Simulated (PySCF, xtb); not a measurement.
Se(Me)(NH2) (CH₅NSe), SMILES C[Se]N.

Coordinates come from a PBE-D3(BJ)/def2-SVP optimisation. Other conformers were not sampled.

Method: PySCF with IEF-PCM-M06-2X/def2-SVP.

The values are the electrostatic part of the solvation free energy, E(continuum) − E(gas) at the gas-phase geometry, in a cavity of scaled van der Waals radii (PySCF's table); cavitation and dispersion terms are not included. In vacuum the orbital gap is 8.58 eV. The dipole moment in vacuum is 2.49 D.

Problem. Estimate the values in water (ε = 78.36), diethylether (ε = 4.24), 2-propanol (ε = 19.26). (An estimate is asked for; the answer gives what the named calculation found.)

Solution. 
```json
[
 {"solvent": "water", "ε": "78.36", "ΔG(elec) (kcal/mol)": "-5.6", "dipole (D)": "3.26", "gap (eV)": "8.75"},
 {"solvent": "diethylether", "ε": "4.24", "ΔG(elec) (kcal/mol)": "-3.7", "dipole (D)": "2.98", "gap (eV)": "8.70"},
 {"solvent": "2-propanol", "ε": "19.26", "ΔG(elec) (kcal/mol)": "-5.2", "dipole (D)": "3.20", "gap (eV)": "8.74"}
]
```

For comparison, GFN2-xTB/ALPB(water) (xtb, at the GFN2-xTB geometry, all terms of that model) gives -3.9 kcal/mol.
